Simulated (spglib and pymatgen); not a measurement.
```cif
data_In4Li4O32W8
_chemical_formula_sum 'Li4 In4 W8 O32'
_space_group_name_H-M_alt 'C2/c'
_space_group_IT_number 15
_space_group_name_Hall '-C 2yc'
_cell_length_a 9.71958
_cell_length_b 11.81263
_cell_length_c 5.09700
_cell_angle_alpha 90.000
_cell_angle_beta 91.610
_cell_angle_gamma 90.000
loop_
_space_group_symop_operation_xyz
  'x, y, z'
  '-x, -y, -z'
  '-x, y, -z+1/2'
  'x, -y, z+1/2'
  'x+1/2, y+1/2, z'
  '-x+1/2, -y+1/2, -z'
  '-x+1/2, y+1/2, -z+1/2'
  'x+1/2, -y+1/2, z+1/2'
loop_
_atom_site_label
_atom_site_type_symbol
_atom_site_symmetry_multiplicity
_atom_site_Wyckoff_symbol
_atom_site_fract_x
_atom_site_fract_y
_atom_site_fract_z
_atom_site_occupancy
Li1 Li 4 e 0.00000 0.15794 0.25000 1
In1 In 4 e 0.00000 0.66708 0.25000 1
W1 W 8 f 0.25604 0.41448 0.25297 1
O1 O 8 f 0.14499 0.55399 0.06835 1
O2 O 8 f 0.12500 0.31971 0.10611 1
O3 O 8 f 0.14466 0.05037 0.05689 1
O4 O 8 f 0.12193 0.18777 0.60585 1
```

Problem. Treat the ions as point charges Li +1, In +3, W +6, O -2: what are the Madelung potentials and the lattice sum per formula unit?

Solution. Ewald energy -619.00 eV per LiIn(WO4)2 (-59724 kJ/mol). Potentials: Li (4e) -20.04 V, In (4e) -34.02 V, W (8f) -58.29 V, O (8f at 0.145, 0.554, 0.068) 28.95 V, O (8f at 0.125, 0.320, 0.106) 24.16 V, O (8f at 0.145, 0.050, 0.057) 27.32 V, O (8f at 0.122, 0.188, 0.606) 23.69 V (zero of potential: the cell average). This is the point-charge term alone, without repulsion, polarisation or covalency.

Coordinates from mp-1190195 of the Materials Project (computed, not measured). By spglib and pymatgen, symprec 0.01 Å.
